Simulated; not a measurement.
Calculation: r2SCAN-D4/def2-TZVP. No frequencies were computed at this level.

Input for the program:
```yaml
crystal:
  periodic: [false, false, false]
  atoms:
    - { symbol: N, position_ang: [1.846341, -0.631199, 0.211032] }
    - { symbol: In, position_ang: [0.033339, 0.317992, -0.011594] }
    - { symbol: N, position_ang: [-1.938929, -0.266972, 0.058755] }
    - { symbol: F, position_ang: [0.232952, 2.247625, -0.378516] }
    - { symbol: H, position_ang: [2.564153, 0.007183, -0.124556] }
    - { symbol: H, position_ang: [1.879644, -1.454684, -0.383589] }
    - { symbol: H, position_ang: [-2.113758, -0.797517, 0.907519] }
    - { symbol: H, position_ang: [-2.503741, 0.577575, 0.11357] }
basis:
  gaussian: { orbitals: def2-tzvp }
hamiltonian:
  xc: r2scan
  dispersion: d4
relax:
  max_steps: 150
```

Output:

```
Functional definition: r2SCAN
1030 factors; their error is unknown
mean field evaluation 1: about -10918.4404 eV, gradient 1.0e2 eV
mean field evaluation 2: about -10844.0638 eV, gradient 1.9e2 eV
mean field evaluation 4: about -10938.2462 eV, gradient 2.0e1 eV
mean field evaluation 8: about -10938.8998 eV, gradient 2.2e-1 eV
mean field evaluation 16: about -10938.8853 eV, gradient 4.4e-4 eV
mean field -10938.88531400 eV, -401.9966206468 hartree, gradient 1.7e-5 eV, S^2 0.000000; 0 other end points of the search recorded, 0 dependent functions left out
reference -10938.88533676 eV, -401.9966214832 hartree; 24, 24 occupied and 143, 143 virtual orbitals, 1030 factors
relax step   1: F+E_penalty+E_count = -10938.91445987 eV  Δ(F+E_penalty+E_count) = +0.000e0 eV  max|allowed force component| = 5.202e-1 eV/Å  Δτ_max = 0.0000 Å  (33 SCF iters, accepted)
these checks for a lower state are left out or cut short: starts, cluster_reference, orbital_swaps, neighbouring_geometries, increment
1030 factors; their error is unknown
mean field -10938.89314663 eV, -401.9969084906 hartree, gradient 9.6e-6 eV, S^2 0.000000; 0 other end points of the search recorded, 0 dependent functions left out
reference -10938.89316876 eV, -401.9969093037 hartree; 24, 24 occupied and 143, 143 virtual orbitals, 1030 factors
relax step   2: F+E_penalty+E_count = -10938.92248519 eV  Δ(F+E_penalty+E_count) = -8.025e-3 eV  max|allowed force component| = 8.468e-1 eV/Å  Δτ_max = 0.1934 Å  (38 SCF iters, accepted)
these checks for a lower state are left out or cut short: starts, cluster_reference, orbital_swaps, neighbouring_geometries, increment
1030 factors; their error is unknown
mean field evaluation 32: about -10938.9381 eV, gradient 2.4e-2 eV
mean field -10938.92732721 eV, -401.9981646037 hartree, gradient 9.3e-6 eV, S^2 0.000000; 0 other end points of the search recorded, 0 dependent functions left out
reference -10938.92734927 eV, -401.9981654143 hartree; 24, 24 occupied and 143, 143 virtual orbitals, 1030 factors
relax step   3: F+E_penalty+E_count = -10938.95672221 eV  Δ(F+E_penalty+E_count) = -3.424e-2 eV  max|allowed force component| = 2.196e-1 eV/Å  Δτ_max = 0.0419 Å  (33 SCF iters, accepted)
these checks for a lower state are left out or cut short: starts, cluster_reference, orbital_swaps, neighbouring_geometries, increment
1030 factors; their error is unknown
mean field -10938.93165557 eV, -401.9983236680 hartree, gradient 9.9e-6 eV, S^2 0.000000; 0 other end points of the search recorded, 0 dependent functions left out
reference -10938.93167753 eV, -401.9983244749 hartree; 24, 24 occupied and 143, 143 virtual orbitals, 1030 factors
relax step   4: F+E_penalty+E_count = -10938.96108777 eV  Δ(F+E_penalty+E_count) = -4.366e-3 eV  max|allowed force component| = 1.094e-1 eV/Å  Δτ_max = 0.0679 Å  (32 SCF iters, accepted)
these checks for a lower state are left out or cut short: starts, cluster_reference, orbital_swaps, neighbouring_geometries, increment
1030 factors; their error is unknown
mean field -10938.93314970 eV, -401.9983785762 hartree, gradient 9.2e-6 eV, S^2 0.000000; 0 other end points of the search recorded, 0 dependent functions left out
reference -10938.93317176 eV, -401.9983793870 hartree; 24, 24 occupied and 143, 143 virtual orbitals, 1030 factors
relax step   5: F+E_penalty+E_count = -10938.96262636 eV  Δ(F+E_penalty+E_count) = -1.539e-3 eV  max|allowed force component| = 4.401e-2 eV/Å  Δτ_max = 0.0246 Å  (33 SCF iters, accepted)
these checks for a lower state are left out or cut short: starts, cluster_reference, orbital_swaps, neighbouring_geometries, increment
1030 factors; their error is unknown
mean field -10938.93346550 eV, -401.9983901819 hartree, gradient 9.1e-6 eV, S^2 0.000000; 0 other end points of the search recorded, 0 dependent functions left out
reference -10938.93348751 eV, -401.9983909907 hartree; 24, 24 occupied and 143, 143 virtual orbitals, 1030 factors
relax step   6: F+E_penalty+E_count = -10938.96294073 eV  Δ(F+E_penalty+E_count) = -3.144e-4 eV  max|allowed force component| = 2.206e-2 eV/Å  Δτ_max = 0.0185 Å  (32 SCF iters, accepted)
these checks for a lower state are left out or cut short: starts, cluster_reference, orbital_swaps, neighbouring_geometries, increment
1030 factors; their error is unknown
mean field evaluation 64: about -10938.9335 eV, gradient 8.3e-6 eV
mean field -10938.93350415 eV, -401.9983916020 hartree, gradient 9.1e-6 eV, S^2 0.000000; 0 other end points of the search recorded, 0 dependent functions left out
reference -10938.93352616 eV, -401.9983924109 hartree; 24, 24 occupied and 143, 143 virtual orbitals, 1030 factors
relax step   7: F+E_penalty+E_count = -10938.96298569 eV  Δ(F+E_penalty+E_count) = -4.497e-5 eV  max|allowed force component| = 1.265e-3 eV/Å  Δτ_max = 0.0032 Å  (34 SCF iters, accepted)
1030 factors; their error is unknown
mean field -10938.93350415 eV, -401.9983916020 hartree, gradient 9.1e-6 eV, S^2 0.000000; 1 other end points of the search recorded, 0 dependent functions left out
reference -10938.93352616 eV, -401.9983924109 hartree; 24, 24 occupied and 143, 143 virtual orbitals, 1030 factors
Total energy: -10938.96300770 eV, -401.9994758377 hartree
Atom 0 at     1.833602    -0.549855     0.182310 Å, force     0.000790    -0.000865    -0.000974 eV/Å
Atom 1 at     0.035240     0.340156    -0.015516 Å, force     0.000094     0.001131    -0.000081 eV/Å
Atom 2 at    -1.909867    -0.186023     0.055482 Å, force    -0.000968    -0.000309     0.001129 eV/Å
Atom 3 at     0.234369     2.262088    -0.380156 Å, force     0.000143     0.001265    -0.000253 eV/Å
Atom 4 at     2.561145    -0.026676    -0.292679 Å, force    -0.000099    -0.000704     0.000642 eV/Å
Atom 5 at     1.874661    -1.510100    -0.138292 Å, force    -0.000322     0.000303     0.000400 eV/Å
Atom 6 at    -2.128115    -0.936240     0.700526 Å, force     0.000403     0.000069    -0.000458 eV/Å
Atom 7 at    -2.501035     0.606654     0.280946 Å, force    -0.000041    -0.000890    -0.000404 eV/Å
Dipole moment:    -0.066600    -0.643119     0.121998 e Å
```

Cost: very roughly 40 core-seconds.
